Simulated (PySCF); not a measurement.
CH5AlAsF. Atoms are numbered in the order given.

```xyz
9

Al    -0.9481     0.2787     0.2670
As     1.2919    -0.4524    -0.3538
H      1.7572    -0.3099     1.0970
H      1.6797     0.9885    -0.7014
F     -1.6167    -0.4872     1.5988
C     -2.0543     1.5779    -0.6721
H     -3.0524     1.1598    -0.8876
H     -1.6064     1.9150    -1.6205
H     -2.2108     2.4687    -0.0384
```

Geometry optimised at B3LYP-D3(BJ)/def2-SVP. The structure was generated by enumeration; whether it is a known compound was not checked.

Level of theory: KT2/pcSseg-1 (PySCF).

GIAO shieldings, no solvent; atoms listed in one row are averaged. δ = σ(ref) − σ: ⁷⁵As against AsH3 (σ = 1919.7 ppm); ¹H against TMS (σ = 31.47 ppm); ¹⁹F against CFCl3 (σ = 127.1 ppm); ¹³C against TMS (σ = 185.1 ppm), references at their B3LYP-D3(BJ)/def2-TZVP geometries, non-relativistic.

Computed chemical shifts:
```csv
nucleus,atoms,count,δ (ppm)
⁷⁵As,As2,1,-88.1
¹H,H3,1,1.85
¹H,H4,1,1.54
¹H,"H7, H8, H9",3,0.24
¹⁹F,F5,1,-121.4
¹³C,C6,1,-1.7
```
